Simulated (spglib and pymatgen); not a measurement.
Simulated powder pattern, Co Kα, λ = 1.79026 Å (kinematic, ideal powder, no thermal factors, no anomalous dispersion; the 14 strongest lines at most, above 1 %, up to 2θ = 90°):

```
2θ (°)  I/Imax (%)
------  ----------
16.60           25
18.73           52
24.04           26
28.97           19
31.02           13
33.91          100
34.72           32
34.92           19
37.98           15
38.90           31
54.57           22
60.02           25
73.64           11
85.45           12
```

Pick the candidate that matches the pattern.
A) KV3(SeO6)2, P6₃ (No. 173), a = b = 7.1586 Å, c = 11.9322 Å, α = β = 90.00°, γ = 120.00°
B) K3V(SO)2, P2₁/c (No. 14), a = 10.7064 Å, b = 7.3983 Å, c = 11.8292 Å, α = γ = 90.00°, β = 121.83°
C) Sm7V(Se2O)4, Pbam (No. 55), a = 14.3339 Å, b = 15.7494 Å, c = 3.9902 Å, α = β = γ = 90.00°
D) Nd7V(Se2O)4, Pbam (No. 55), a = 14.4829 Å, b = 15.8476 Å, c = 4.0479 Å, α = β = γ = 90.00°

A, KV3(SeO6)2, P6₃ (No. 173), a = b = 7.1586 Å, c = 11.9322 Å, α = β = 90.00°, γ = 120.00°

Other candidates: K3V(SO)2, DFT-relaxed, Materials Project mp-560426; Nd7V(Se2O)4, DFT-relaxed, Materials Project mp-704623; Sm7V(Se2O)4, DFT-relaxed, Materials Project mp-557063.

Coordinates from mp-541520 of the Materials Project (computed, not measured). By spglib and pymatgen, symprec 0.01 Å.
